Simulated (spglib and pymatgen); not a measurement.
# Zn$_{4}$CdSe$_{5}$ in I-4m2

Space group I-4m2 (No. 119); a = 4.118 Å, b = 4.118 Å, c = 29.316 Å, α = 90.00°, β = 90.00°, γ = 90.00°

| atom | site | symmetry | x | y | z |
|---|---|---|---|---|---|
| Zn | 4e | 2mm. | 0.0000 | 0.0000 | 0.1046 |
| Zn | 4e | 2mm. | 0.0000 | 0.0000 | 0.2992 |
| Cd | 2b | -4m2 | 0.0000 | 0.0000 | 0.5000 |
| Se | 2d | -4m2 | 0.5000 | 0.0000 | 0.2500 |
| Se | 4f | 2mm. | 0.0000 | 0.5000 | 0.1524 |
| Se | 4f | 2mm. | 0.5000 | 0.0000 | 0.0569 |

Problem. What layers does a cut along (110) meet, and what is the surface unit cell?

Solution. Surface mesh 5.824 Å × 14.945 Å, angle 101.2°, area 85.36 Å². The stacking repeats (up to a lateral shift) every 2.912 Å. Layers (atoms within 0.1 Å grouped), per mesh:

```json
[
 {"layer": "1", "height (Å)": "0.00", "atoms": "Se5", "gap to next (Å)": "1.46"},
 {"layer": "2", "height (Å)": "1.46", "atoms": "Cd Zn4", "gap to next (Å)": "1.46"}
]
```

Coordinates from mp-1215624 of the Materials Project (computed, not measured). (spglib and pymatgen; tolerance 0.01 Å.)
